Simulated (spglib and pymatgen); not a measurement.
Input:

```cif
data_Ca10N12Os4
_chemical_formula_sum 'Ca10 Os4 N12'
_space_group_name_H-M_alt 'P 1'
_space_group_IT_number 1
_cell_length_a 6.01428
_cell_length_b 6.01428
_cell_length_c 12.61306
_cell_angle_alpha 101.048
_cell_angle_beta 101.048
_cell_angle_gamma 66.572
loop_
_space_group_symop_operation_xyz
  'x, y, z'
loop_
_atom_site_label
_atom_site_type_symbol
_atom_site_fract_x
_atom_site_fract_y
_atom_site_fract_z
_atom_site_occupancy
Ca1 Ca 0.61465 0.38535 0.25000 1
Ca2 Ca 0.38535 0.61465 0.75000 1
Ca3 Ca 0.18940 0.67772 0.99802 1
Ca4 Ca 0.81060 0.32228 0.00198 1
Ca5 Ca 0.32228 0.81060 0.50198 1
Ca6 Ca 0.67772 0.18940 0.49802 1
Ca7 Ca 0.94963 0.73167 0.28279 1
Ca8 Ca 0.05037 0.26833 0.71721 1
Ca9 Ca 0.26833 0.05037 0.21721 1
Ca10 Ca 0.73167 0.94963 0.78279 1
Os1 Os 0.14271 0.31903 0.44250 1
Os2 Os 0.85729 0.68097 0.55750 1
Os3 Os 0.68097 0.85729 0.05750 1
Os4 Os 0.31903 0.14271 0.94250 1
N1 N 0.31999 0.39841 0.35655 1
N2 N 0.68001 0.60159 0.64345 1
N3 N 0.60159 0.68001 0.14345 1
N4 N 0.39841 0.31999 0.85655 1
N5 N 0.71609 0.70523 0.41187 1
N6 N 0.28391 0.29477 0.58813 1
N7 N 0.29477 0.28391 0.08813 1
N8 N 0.70523 0.71609 0.91187 1
N9 N 0.00489 0.08997 0.37357 1
N10 N 0.99511 0.91003 0.62643 1
N11 N 0.91003 0.99511 0.12643 1
N12 N 0.08997 0.00489 0.87357 1
```

Problem. What is the symmetry of this crystal? Give space group, standard cell and sites.

Solution. Monoclinic, point group 2/m, Pearson symbol mS52; the primitive cell holds 26 atoms. Sites, in one of the equivalent choices of origin:

Space group C2/c (No. 15); a = 10.055 Å, b = 6.602 Å, c = 12.613 Å, α = 90.00°, β = 103.25°, γ = 90.00°

```csv
atom,site,symmetry,x,y,z
Ca,4e,2,0.0000,0.3853,0.2500
Ca,8f,1,0.0664,0.2558,0.0020
Ca,8f,1,0.1593,0.1090,0.7172
Os,8f,1,0.2309,0.0882,0.4425
N,8f,1,0.3592,0.0392,0.3566
N,8f,1,0.2893,0.0054,0.5881
N,8f,1,0.0474,0.0425,0.3736
```

Structure: Materials Project mp-1029899, relaxed with DFT. Analysis: spglib and pymatgen, 0.01 Å.
